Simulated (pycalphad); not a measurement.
An equivalent pycalphad script:

```python
from pycalphad import Database, equilibrium, calculate, variables as v
import numpy as np
db = Database('COST507.tdb')
comps = ['AL', 'SN', 'ZN', 'VA']
phases = ['BCT_A5', 'FCC_A1', 'HCP_ZN', 'LIQUID']
eq = equilibrium(db, comps, phases, {v.X('SN'): 0.0176, v.X('ZN'): 0.0255, v.T: np.arange(1100, 349, -40), v.P: 101325, v.N: 1}, output=['HM', 'SM'])
```

Source of the numbers: pycalphad with the COST 507 light-alloy database (1999); pressure 1 atm. The database dates from 1999; later assessments differ in places, in temperatures and in the compounds included. Phase fractions are per mole of atoms.

Results at three of the temperatures:

```
T = 900.00 K, P = 101325 Pa, N = 1 mol of atoms
G = -37482 J/mol, H = 22727 J/mol, S = 66.90 J/(mol K)  (SER reference)
chemical potentials (J/mol): Al -35971, Sn -74319, Zn -68761
phase             fraction      x(Al)      x(Sn)      x(Zn)
FCC_A1              0.5183     0.9852   0.000856     0.0140
LIQUID              0.4817     0.9265     0.0356     0.0379
```

```
T = 620.00 K, P = 101325 Pa, N = 1 mol of atoms
G = -21747 J/mol, H = 9048 J/mol, S = 49.67 J/(mol K)  (SER reference)
chemical potentials (J/mol): Al -21051, Sn -37824, Zn -36771
phase             fraction      x(Al)      x(Sn)      x(Zn)
FCC_A1              0.9796     0.9753   0.000257     0.0244
LIQUID              0.0204     0.0693     0.8524     0.0784
```

```
T = 580.00 K, P = 101325 Pa, N = 1 mol of atoms
G = -19798 J/mol, H = 7907 J/mol, S = 47.77 J/(mol K)  (SER reference)
chemical potentials (J/mol): Al -19180, Sn -34248, Zn -33008
phase             fraction      x(Al)      x(Sn)      x(Zn)
FCC_A1              0.9802     0.9753   0.000149     0.0245
LIQUID              0.0198     0.0458     0.8794     0.0748
```

Changes of the phase set, refined by bisection:

```
T (°C)              phases above              phases below
------  ------------------------  ------------------------
640.2                     LIQUID           FCC_A1 + LIQUID
213.0            FCC_A1 + LIQUID  BCT_A5 + FCC_A1 + LIQUID
212.3   BCT_A5 + FCC_A1 + LIQUID           BCT_A5 + FCC_A1
127.4            BCT_A5 + FCC_A1  BCT_A5 + FCC_A1 + HCP_ZN
```

FCC_A1 is fcc; HCP_ZN is hcp (Zn); BCT_A5 is bct (Sn).
